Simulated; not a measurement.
# Lattice dynamics of Pb2C (model cell, started as antifluorite), part 2 of 2

Aim: the phonons of Pb2C (model cell, started as antifluorite) at a cell relaxed beforehand at this level. After the zone centre comes a 4×4×4 q mesh on a 12×12×12 k mesh.

DFT PBEsol, scalar-relativistic, plane waves, PAW; PAW set soft_1.

So far. Step 2 (Modes at Γ): Before it was imposed, the acoustic sum rule was missed by 2.6e-5 eV/Å². Small misses are needed for a sound result but don't prove that mesh and cutoff are converged. The lowest optical mode is real, 100 cm⁻¹.

The structure was built from a prototype and need not be the compound's stable phase.

## (3) The dispersion

Stability and thermal properties need the whole zone. Linear response on a 4×4×4 q mesh gives force constants as far as a supercell of that size would.

Input file input.yaml:

```yaml
crystal:
  lattice:
    - [0.0, 3.244667677, 3.244667677]
    - [3.244667677, 0.0, 3.244667677]
    - [3.244667677, 3.244667677, 0.0]
  atoms:
    - { symbol: C, position: [0.0, 0.0, 0.0] }
    - { symbol: Pb, position: [0.25, 0.25, 0.25] }
    - { symbol: Pb, position: [0.75, 0.75, 0.75] }
kpoints:
  mp_grid: { grid: [12, 12, 12] }
hamiltonian:
  xc: pbesol
  pseudopotentials: { kind: paw, paw: { folder: soft_1 }, xc_functional: pbe }
scf:
  occupations: { method: methfessel_paxton, width: 0.2 }
output:
  eigenvalues: true
phonons:
  method: dfpt
  qmesh: [4, 4, 4]
  temperatures: { t_max: 1000, t_step: 50 }
  qpath:
    path:
      - [[0.0, 0.0, 0.0], [0.5, 0.0, 0.5], [0.625, 0.25, 0.625]]
      - [[0.375, 0.375, 0.75], [0.0, 0.0, 0.0], [0.5, 0.5, 0.5], [0.5, 0.25, 0.75], [0.5, 0.0, 0.5]]
    npoints: 10
```

Started as:

```sh
$ dft run input.yaml --threads 4 --pin off --max-ram 10240MiB --backend cpu --events-out ev --progress --plain --runs-dir out
```

Numbers of over 12 decimals in the logs are rounded to 6 here.

Log:

```text
Warning: phonons: the dynamical matrix that this run interpolates holds no multipole term above the dipole-dipole one, and a site of this crystal is no centre of inversion, so its interpolated transverse optical and acoustic branches and sound speeds can stay off near Gamma, and the density of states and the thermodynamics with them. What a run solves at a wave vector of phonons.qpoints, Gamma apart, where the deck admits one, is free of this, and under fd what a larger phonons.supercell samples
[...]
Crystal: 3 atoms, lattice volume = 68.319 Å³
Basis set: ecut = 420 eV, 1363 PW (Γ), exchange–correlation on 64×64×64 points (8 copies of the dense FFT grid, shifted against one another)
Bands: 20, of which v1, the nominal top of the filled ones, is band 16 counted from 1 (15 counted from 0)
Symmetry: 48 space group operations
k-points: 72 of 1728
[...]
SCF iter   1: F=—  HF=-23757.643038 eV  |F-HF|=—  |Δ(HF+E_count)|=         —  Δρ=5.13e-2  dr2=4.48e0  ethr=3.10e-3  ⟨swp⟩=5.9  Hψ=7086  notcnv=0
[...]
SCF iter   8: F=-23756.848407 eV  HF=-23756.848407 eV  |F-HF|=0.00e0  |Δ(HF+E_count)|=  3.09e-10  S|Δr|=    0.00e0  Δρ=1.49e-7  dr2=8.71e-12  ethr=1.00e-12  ⟨swp⟩=6.4  Hψ=9435  notcnv=0
SCF 1 converged in 8 iterations: F = -23756.848407 eV  dr2 = 8.71e-12
[...]
iter 1 solved again at ethr=8.00e-8 eV; its pass at ethr=3.10e-3 eV (dr2=2.56e-5 eV) is discarded
SCF iter   1: F=—  HF=-23756.848407 eV  |F-HF|=—  |Δ(HF+E_count)|=         —  Δρ=4.76e-7  dr2=8.34e-11  ethr=8.00e-8  ⟨swp⟩=3.3  Hψ=11771  notcnv=0
eigensolver tolerance schedule: the retry pair's looser diagonalisation over-reported the residual by 306870.33 of it (diagonalisation noise at an unbounded share of the residual, at the tolerance the schedule requests for it); recorded, not acted on — ethr = c·dr2/N_el stays at c = 1.0e-1
[...]
SCF iter   2: F=—  HF=-23756.848407 eV  |F-HF|=—  |Δ(HF+E_count)|=   4.28e-7  S|Δr|=    0.00e0  Δρ=2.52e-7  dr2=2.74e-11  ethr=1.00e-12  ⟨swp⟩=3.9  Hψ=3908  notcnv=0
[...]
SCF iter   4: F=-23756.848407 eV  HF=-23756.848407 eV  |F-HF|=1.46e-11  |Δ(HF+E_count)|=  3.64e-12  S|Δr|=    0.00e0  Δρ=3.07e-8  dr2=7.52e-13  ethr=1.00e-12  ⟨swp⟩=2.7  Hψ=2937  notcnv=0
SCF 2 converged in 4 iterations: F = -23756.848407 eV  dr2 = 7.52e-13
phonons: the bands overlap, so this run is a metal and interpolates without the dipole-dipole term. If the crystal is really an insulator or semiconductor, its LO-TO splitting is missing
NSCF: frozen V_eff on 72 k-points
[...]
DFPT response loops at q = (0, 0, 0) (fractional): preconditioner auto → Kerker (q_TF=auto, 2.404 Å⁻¹) (partly filled bands, converged f_vac=0.005); β = 1.00, the filter's whole step (`scf.mixing.beta` (0.50) is not read by the response loops under this deck's `scf.mixing.preconditioner`; to damp them name `kerker` or `kerker_dos`, under which they read `scf.mixing.beta`, and type it under 1.00, their step now; both keys bind the ground state too); Broyden in place of MSR1
[...]
SCF converged after 8 iterations
[...]
Free energy (F): -23756.848407 eV
[...]
Internal energy: -23756.850448 eV  (E = F + TS)
E sigma→0 (E₀):  -23756.848917 eV
Entropy (-TS):   0.002041 eV (0.680 meV/atom)
Fermi energy:    10.672386 eV
[...]
--- Band table (eV; the first three rows and the last of 72) ---
  k-point 0: bands = [... 12 lower, 6.1948, 9.5047, 9.5047, 9.5047, 10.3977, 10.3977, 10.3977, 15.6310]
  k-point 1: bands = [... 12 lower, 5.9121, 9.2437, 9.3353, 9.3353, 10.6142, 10.6142, 11.1189, 15.2697]
  k-point 2: bands = [... 12 lower, 5.2521, 9.0519, 9.0519, 9.3213, 11.0097, 11.0097, 12.1380, 14.8937]
  k-point 71: bands = [... 12 lower, 2.0044, 6.0769, 10.0427, 10.0427, 10.5122, 12.1116, 14.7621, 14.7621]
--- Phonons (Γ-DFPT): 2 representative perturbations + reference (Σ response iterations 7) ---
  ASR residual: 1.227e-4 → 0.000e0 eV/Å²; symmetrization residual: 1.415e-6 eV/Å²
  ASR residual per site (eV/Å²): 1.23e-4 2.37e-5 2.37e-5
  Γ frequencies (cm⁻¹): 0.00 0.00 0.00 100.35 100.35 100.35 121.37 121.37 121.37
--- Phonons (arbitrary-q DFPT): 8 irreducible q on the 4×4×4 mesh ---
  q = [0.0000, 0.0000, 0.0000] (star 1, of the zone-centre solve; hermiticity 7.09e-7, symmetrization 3.88e-12): -0.00 0.00 0.00 100.35 100.35 100.35 121.37 121.37 121.37
  q = [0.0000, 0.0000, 0.2500] (star 8, 2 solved perturbations on 936 of 1728 k-point pairs; hermiticity 4.82e-7, symmetrization 1.35e-12): 33.66 33.66 49.65 91.12 91.12 92.12 135.23 135.23 225.37
[...]
q = [0.0000, 0.2500, 0.2500] (star 6, 4 solved perturbations in 1608 linear systems a pass and spin channel, the states on 510 of 1728 k-point pairs; hermiticity 9.19e-7, symmetrization 3.21e-13): -20.77 -20.77 67.56 79.22 99.53 99.53 129.83 129.83 225.72
[...]
sum rule: each row above includes the acoustic sum rule's correction from the zone centre's row sums; it moved no ω² by more than (1.67 cm⁻¹)²
  mesh force constants: q→R imaginary residual 8.35e-18; ASR residual 1.227e-4 → 0.000e0 eV/Å²; symmetrization residual 1.332e-15 eV/Å²
  interpolated dispersion: 62 rows × 9 modes
  density of states and harmonic sums: on the 20×20×20 q-mesh, interpolated from the force constants of a 4×4×4 supercell (no non-analytic term)
  largest difference from the sums on the solved wave vectors: F 2.05e-2 eV, S 2.25e-5 and C_V 1.48e-6 eV/K
  zero-point energy: 0.050137 eV/cell   skipped modes (ω ≤ 0): 214, of them read as no rigid motion or as one in doubt: 211 (7.669e-1 modes/cell left out, lowest -81.14 cm⁻¹)   left out of the sums: 8.53e-2 of the cell's modes: C_V's classical limit lies that fraction below 3 k_B per atom; for a crystal, a wire or a layer, F and S can be off by more, and a phonons.interpolated_qmesh denser along its periods is the remedy for the sampling
```

The job ended after 10 min (4 threads of Arm Neoverse V2, shared host; peak memory 5.2 GiB).

Numbers from this step:

* sum-rule residual before enforcement: 1.23e-4 eV/Å²
* lowest frequency on the path: -81.14 cm⁻¹
* highest frequency on the path or at a solved wavevector: 234.2 cm⁻¹
* lowest mode on the q mesh (acoustic modes at Γ apart): -81.14 cm⁻¹

Frequencies (cm⁻¹) solved at each irreducible wavevector; negative means imaginary. Frequencies by wavevector, by row:

| q in reciprocal lattice units | star | mode 1 | mode 2 | mode 3 | mode 4 | mode 5 | mode 6 | mode 7 | mode 8 | mode 9 |
| --- | --- | --- | --- | --- | --- | --- | --- | --- | --- | --- |
| 0 0 0 | 1 | 0 | 0 | 0 | 100.3 | 100.3 | 100.3 | 121.4 | 121.4 | 121.4 |
| 0 0 0.25 | 8 | 33.7 | 33.7 | 49.6 | 91.1 | 91.1 | 92.1 | 135.2 | 135.2 | 225.4 |
| 0 0 -0.5 | 4 | 64.5 | 64.5 | 70.8 | 70.8 | 71 | 84.2 | 129.7 | 129.7 | 171 |
| 0 0.25 0.25 | 6 | -20.8 | -20.8 | 67.6 | 79.2 | 99.5 | 99.5 | 129.8 | 129.8 | 225.7 |
| 0 0.25 -0.5 | 24 | 29.9 | 30.8 | 35.2 | 87.7 | 91.1 | 97.6 | 103.6 | 122.2 | 205.2 |
| 0 0.25 -0.25 | 12 | -18.1 | 63.5 | 67.5 | 68 | 78.4 | 102.8 | 139.4 | 171 | 179.7 |
| 0 -0.5 -0.5 | 3 | -24.3 | 6 | 6 | 61 | 61 | 100 | 100 | 110.4 | 231.6 |
| 0.25 -0.5 -0.25 | 6 | -81.1 | -23.2 | -8.6 | 69.1 | 69.1 | 107.8 | 112.2 | 178.2 | 178.2 |

Interpolated from a 4×4×4 q mesh. Phonon branches along the path, in cm⁻¹:

| point | branch 1 | branch 2 | branch 3 | branch 4 | branch 5 | branch 6 | branch 7 | branch 8 | branch 9 |
| --- | --- | --- | --- | --- | --- | --- | --- | --- | --- |
| Γ | 0 | 0 | 0 | 100 | 100 | 100 | 121 | 121 | 121 |
| halfway | -21 | -21 | 68 | 79 | 100 | 100 | 130 | 130 | 226 |
| X | -24 | 6 | 6 | 61 | 61 | 100 | 100 | 110 | 232 |
| halfway | -24 | 18 | 20 | 64 | 64 | 98 | 99 | 114 | 225 |
| U | -23 | 36 | 37 | 77 | 77 | 96 | 100 | 120 | 209 |
| jump to K | -23 | 36 | 37 | 77 | 77 | 96 | 100 | 120 | 209 |
| halfway | -14 | 49 | 65 | 81 | 81 | 101 | 139 | 161 | 214 |
| Γ | 0 | 0 | 0 | 100 | 100 | 100 | 121 | 121 | 121 |
| halfway | 34 | 34 | 50 | 91 | 91 | 92 | 135 | 135 | 225 |
| L | 64 | 64 | 71 | 71 | 71 | 84 | 130 | 130 | 171 |
| halfway | 32 | 34 | 58 | 72 | 82 | 99 | 108 | 163 | 168 |
| W | -81 | -23 | -9 | 69 | 69 | 108 | 112 | 178 | 178 |
| halfway | -43 | -24 | 2 | 37 | 92 | 103 | 111 | 113 | 219 |
| X | -24 | 6 | 6 | 61 | 61 | 100 | 100 | 110 | 232 |

The phonon branches as a text plot (rows in cm⁻¹):

```
    228 |      *********                    **                ***
    214 |    **         ***     **         *  *              *
    201 |                  *   *  **           *            *
    188 |   *               *             *                *
    175 |                    **     *           ***    ****
    162 |  *                   **        *         *****   *
    149 |                   *    ***                *
    136 | ******             *****  **  *  *********        *
    123 |**             *****     *********        **        *
    109 |       * ******   *                         ************
     96 |*************************************      ****      ***
     83 |   ****  **      ***** **           **********     **
     70 |    ***    *  ***  *****              *************   **
     57 |   *   *    **     *  * *           **** **  *    **  **
     44 |        *         *    ****       ****     ** *     *
     31 |  *            ***       ***     ***         **      *
     17 | *       **   *            **  ***            **      *
      4 |*           **              ****               *     ***
     -9 | ***       *           ******                   *****
    -22 |    *******************                         ********
    -35 |                                               *
    -48 |
    -61 |                                                    *
    -75 |                                                ****
         Γ           X  U|K            Γ         L        W     X
```

Tetrahedra on a 20×20×20 mesh, mean over bins of 5 cm-1. Interpolated from a 4×4×4 q mesh. Table of phonon density of states by wavenumber; read off at these points:

| wavenumber (cm⁻¹) | phonon density of states (1/cm⁻¹/cell) |
| --- | --- |
| -82 | 1.0e-5 |
| -72 | 0.00115 |
| -68 | 0.00152 |
| -58 | 0.0017 |
| -48 | 0.00188 |
| -38 | 0.00236 |
| -32 | 0.0028 |
| -22 | 0.0206 |
| -18 | 0.0380 |
| -12 | 0.0296 |
| -8 | 0.0201 |
| 2 | 0.0196 |
| 12 | 0.0232 |
| 18 | 0.0289 |
| 28 | 0.0336 |
| 38 | 0.0377 |
| 48 | 0.0418 |
| 52 | 0.0434 |
| 62 | 0.0497 |
| 72 | 0.0479 |
| 78 | 0.0674 |
| 88 | 0.0886 |
| 98 | 0.136 |
| 102 | 0.0865 |
| 112 | 0.0463 |
| 122 | 0.0252 |
| 132 | 0.0435 |
| 138 | 0.0445 |
| 148 | 0.0289 |
| 158 | 0.0166 |
| 162 | 0.0141 |
| 172 | 0.0110 |
| 182 | 0.0161 |
| 188 | 0.0142 |
| 198 | 0.0142 |
| 208 | 0.0157 |
| 218 | 0.0241 |
| 222 | 0.0200 |
| 232 | 0.00462 |

Phonopy on the run's constants, 15x15x15 mesh, Gaussian sigma 2.4 cm-1. Interpolated from a 4×4×4 q mesh. The partial phonon density of states by wavenumber; read off at these points; values in 1/cm⁻¹/cell:

| wavenumber (cm⁻¹) | C | Pb |
| --- | --- | --- |
| -80.0 | 4.9e-4 | 4.1e-5 |
| -70.0 | 7.1e-4 | 5.5e-5 |
| -60.0 | 0.0026 | 2.5e-4 |
| -50.0 | 0.00150 | 1.9e-4 |
| -40.0 | 0.00161 | 2.9e-4 |
| -30.0 | 2.2e-5 | 2.6e-4 |
| -20.0 | 6.8e-4 | 0.0328 |
| -14.6 | 0.00175 | 0.0407 |
| -10.0 | 0.00232 | 0.0280 |
| 0.0 | 1.3e-4 | 0.00309 |
| 10.0 | 0.00241 | 0.0270 |
| 20.0 | 0.00194 | 0.0275 |
| 30.0 | 0.00243 | 0.0262 |
| 40.0 | 0.00290 | 0.0296 |
| 50.0 | 0.00392 | 0.0329 |
| 60.0 | 0.00455 | 0.0364 |
| 70.0 | 0.00726 | 0.0427 |
| 80.0 | 0.00966 | 0.0623 |
| 90.0 | 0.00663 | 0.0697 |
| 98.1 | 0.0067 | 0.124 |
| 100.0 | 0.00714 | 0.123 |
| 110.0 | 0.0128 | 0.0365 |
| 120.0 | 0.0179 | 0.00572 |
| 130.0 | 0.0313 | 0.00298 |
| 134.2 | 0.0487 | 0.00319 |
| 140.0 | 0.0316 | 0.00186 |
| 150.0 | 0.0232 | 8.2e-4 |
| 160.0 | 0.0146 | 3.7e-4 |
| 168.2 | 0.0183 | 2.2e-4 |
| 170.0 | 0.0173 | 2.0e-4 |
| 180.0 | 0.0141 | 1.9e-4 |
| 190.0 | 0.0128 | 1.7e-4 |
| 193.7 | 0.0165 | 2.1e-4 |
| 200.0 | 0.0125 | 1.4e-4 |
| 210.0 | 0.0161 | 2.1e-4 |
| 215.0 | 0.0226 | 2.6e-4 |
| 220.0 | 0.0203 | 2.7e-4 |
| 230.0 | 0.00880 | 5.9e-5 |
| 240.0 | 5.1e-5 | 0 |
| 250.0 | 0 | 0 |

Symmetry leaves 8 wavevectors to solve. The lowest mode among them, the acoustic zeros apart, lies at q = (0.25, -0.5, -0.25) and is imaginary, 81.1i cm⁻¹, so the energy falls along it.

## (4) Another isotope, element C, natural mass 12.011 amu

An isotope changes the mass and not the force constants, so no new electronic calculation is needed; the shifts show which modes move this element.

The same force constants with the mass of C changed from 12.011 to 13.003 u (phonopy, no LO-TO term). Both lists are sorted by frequency; levels can cross, so a row need not hold one and the same mode. Modes under 3 cm⁻¹ are left out. Isotope shifts, by row:

| q | rank | natural mass (cm⁻¹) | changed mass (cm⁻¹) |
| --- | --- | --- | --- |
| 0 0 0 | 4 | 100.3 | 100.3 |
| 0 0 0 | 5 | 100.3 | 100.3 |
| 0 0 0 | 6 | 100.3 | 100.3 |
| 0 0 0 | 7 | 121.4 | 116.8 |
| 0 0 0 | 8 | 121.4 | 116.8 |
| 0 0 0 | 9 | 121.4 | 116.8 |
| 0 0 0.25 | 1 | 33.66 | 33.6 |
| 0 0 0.25 | 2 | 33.66 | 33.6 |
| 0 0 0.25 | 3 | 49.65 | 49.62 |
| 0 0 0.25 | 4 | 91.12 | 91.12 |
| 0 0 0.25 | 5 | 91.12 | 91.12 |
| 0 0 0.25 | 6 | 92.12 | 92.11 |
| 0 0 0.25 | 7 | 135.2 | 130.2 |
| 0 0 0.25 | 8 | 135.2 | 130.2 |
| 0 0 0.25 | 9 | 225.4 | 216.8 |
| 0 0 -0.5 | 1 | 64.49 | 64.31 |
| 0 0 -0.5 | 2 | 64.49 | 64.31 |
| 0 0 -0.5 | 3 | 70.77 | 70.77 |
| 0 0 -0.5 | 4 | 70.77 | 70.77 |
| 0 0 -0.5 | 5 | 70.96 | 70.93 |
| 0 0 -0.5 | 6 | 84.23 | 84.23 |
| 0 0 -0.5 | 7 | 129.7 | 125 |
| 0 0 -0.5 | 8 | 129.7 | 125 |
| 0 0 -0.5 | 9 | 171 | 164.4 |
| 0 0.25 0.25 | 1 | -20.77 | -20.74 |
| 0 0.25 0.25 | 2 | -20.77 | -20.74 |
| 0 0.25 0.25 | 3 | 67.56 | 67.56 |
| 0 0.25 0.25 | 4 | 79.22 | 79.17 |
| 0 0.25 0.25 | 5 | 99.53 | 99.45 |
| 0 0.25 0.25 | 6 | 99.53 | 99.45 |
| 0 0.25 0.25 | 7 | 129.8 | 125.1 |
| 0 0.25 0.25 | 8 | 129.8 | 125.1 |
| 0 0.25 0.25 | 9 | 225.7 | 217.1 |

A mode of this element alone would shift by -3.89 %. The highest zone-centre frequency without the field goes from 121.4 to 116.8 cm⁻¹ (-3.8 %). The product of the frequency ratios over all optical modes at Γ is 0.891; the product rule, (m/m′)^(3k/2) (M′/M)^(3/2) with k = 1 such atoms and M the mass of the cell, gives 0.891.

## (5) Another isotope, element Pb, natural mass 207.2 amu

The same for Pb, from 207.20 to 203.97 u.

A mode of this element alone would shift by +0.79 %. The highest zone-centre frequency without the field goes from 121.4 to 121.4 cm⁻¹ (+0.0 %). The product of the frequency ratios over all optical modes at Γ is 1.025; the product rule, (m/m′)^(3k/2) (M′/M)^(3/2) with k = 2 such atoms and M the mass of the cell, gives 1.025.

## (6) Results

| Item | Value |
| --- | --- |
| space group (within 0.01 Å) | Fm-3m |
| volume per atom | 22.8 Å³ |
| electronic character | no gap on this mesh |
| highest optical mode at the zone centre (no LO-TO term) | 121 cm⁻¹ |
| lowest optical zone-centre mode | 100 cm⁻¹ |
| lowest mode on the q mesh (acoustic modes at Γ apart) | -81.1 cm⁻¹ |
| highest frequency on the path or at a solved wavevector | 234 cm⁻¹ |
| imaginary modes on the 4×4×4 q mesh | yes |

What this shows: Modes are clearly imaginary (beyond 10i cm⁻¹) at 4 of the 8 irreducible wavevectors, most at q = (0.25, -0.5, -0.25) (81.1i cm⁻¹), so this structure is not a minimum of the energy. The optical modes at Γ span 100 to 121 cm⁻¹. The highest mode in this list at Γ, 121.4 cm⁻¹, is mostly motion of C (97 % of the kinetic energy). With no gap, or one that is small against the smearing, the frequencies hang on the k mesh and the smearing, most of all near Kohn anomalies. Spin-orbit coupling is left out, which can matter for the heavy elements here. The PAW files were made for PBE and serve the other functionals too. A phonon run warned that its eigensolver left some bands unconverged in a pass. The starting cell was built on a prototype and not taken from a measurement, so the phase need not exist. These are harmonic frequencies at zero temperature: anharmonic shifts, linewidths and thermal expansion are left out.

[Logs are printed without paths, hosts, clocks, repeated set-up lines and the standing remarks that a program may print on its own settings, such as how far it seeks lower states.]

[Hosts, paths, dates, database ids (printed as entryN), source tags and the programs' standing remarks are cut or masked in the printed files.]
